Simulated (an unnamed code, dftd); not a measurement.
Reaction: C3H8O (propan-2-ol, SMILES CC(C)O) + H+ → C3H9O+ (SMILES CC(C)[OH2+])
Each species at its own B3LYP-D3(BJ)/def2-TZVP minimum (unnamed code), one conformer.

Wanted: proton affinity (electronic), positive where energy is released, in kJ/mol. Open shells are spin-unrestricted; no spin-orbit coupling. Cores are frozen in correlated methods. Rows without X2C or -DK are non-relativistic. CBS(X,Y): correlation extrapolated as X^-3, Hartree-Fock from the larger set. A bracket is a step between two methods taken in the basis named. The functionals are non-relativistic, so their misses hold any scalar relativity. Double hybrids freeze cores in their MP2 part. '+ core + X2C': CCSD(T) terms for core correlation (cc-pwCVTZ) and scalar relativity (cc-pVTZ-DK).

Compared with CCSD(T)/CBS(cc-pVTZ,cc-pVQZ) + [CCSDT(Q) - CCSD(T)]/cc-pVDZ + core + X2C (unnamed code): 822.4 kJ/mol.

### Question
Rank these levels by how close they come to it, closest first: B2PLYP-D4/def2-TZVPD (unnamed code + dftd4); B3LYP-D4/def2-TZVPD (unnamed code + dftd4); MP2/CBS(cc-pVTZ,cc-pVQZ) (unnamed code); PBE0-D3(BJ)/def2-TZVPD (unnamed code + dftd3).

### Answer
B3LYP-D4/def2-TZVPD (823.4 kJ/mol, difference 1.0), B2PLYP-D4/def2-TZVPD (819.1 kJ/mol, difference -3.3), PBE0-D3(BJ)/def2-TZVPD (827.1 kJ/mol, difference 4.7), MP2/CBS(cc-pVTZ,cc-pVQZ) (814.5 kJ/mol, difference -7.9)
